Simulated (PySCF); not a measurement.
Gas-phase reaction: 4 GeH₂Cl₂ ⇌ 2 GeH₃Cl + H₂ + 2 GeCl₃

Method: PySCF energies plus ideal-gas RRHO corrections (1 bar). † marks an energy on the PBE0/def2-TZVP geometry and frequencies; other levels use their own. MP2 freezes the core. 6-31G* has spherical d functions here. Open shells (unrestricted): GeCl₃ (multiplicity 2); the rest are closed-shell singlets. B3LYP is the form with VWN-RPA correlation. Ge: all electrons, no relativistic terms. GeCl₃: computed as isolated molecules; such fragments, hydroxides, amides, oligomers or adducts are transient or little studied in the gas. MP2 isn't extrapolated to the basis-set limit; its ΔH°(298 K) is 262.6 kJ in def2-SVP and 263.4 kJ in def2-TZVPP. The harmonic model lacks anharmonicity and excited electronic states, which grow with temperature; levels with a mode under 35 cm⁻¹ are left out.

ΔH° and ΔS° at 298 K: B3LYP/6-31G* 199 kJ, 130 J/K; BLYP/def2-TZVP† 174 kJ, 127 J/K; MP2/def2-TZVPP† 263 kJ, 127 J/K; PBE0/def2-SVP† 240 kJ, 127 J/K.

**Question.** With the heat capacities included, give log10 K (1 bar) at 1000, 1200, 1600, 2000, 2500 K from B3LYP/6-31G*, BLYP/def2-TZVP†, MP2/def2-TZVPP†, PBE0/def2-SVP†.

**Answer.** 
```json
[
 {"T (K)": "1000", "B3LYP/6-31G*": "-3.4", "BLYP/def2-TZVP†": "-2.2", "MP2/def2-TZVPP†": "-6.9", "PBE0/def2-SVP†": "-5.7"},
 {"T (K)": "1200", "B3LYP/6-31G*": "-1.6", "BLYP/def2-TZVP†": "-0.7", "MP2/def2-TZVPP†": "-4.6", "PBE0/def2-SVP†": "-3.6"},
 {"T (K)": "1600", "B3LYP/6-31G*": "0.5", "BLYP/def2-TZVP†": "1.2", "MP2/def2-TZVPP†": "-1.8", "PBE0/def2-SVP†": "-1.0"},
 {"T (K)": "2000", "B3LYP/6-31G*": "1.7", "BLYP/def2-TZVP†": "2.2", "MP2/def2-TZVPP†": "-0.1", "PBE0/def2-SVP†": "0.5"},
 {"T (K)": "2500", "B3LYP/6-31G*": "2.7", "BLYP/def2-TZVP†": "3.1", "MP2/def2-TZVPP†": "1.2", "PBE0/def2-SVP†": "1.7"}
]
```
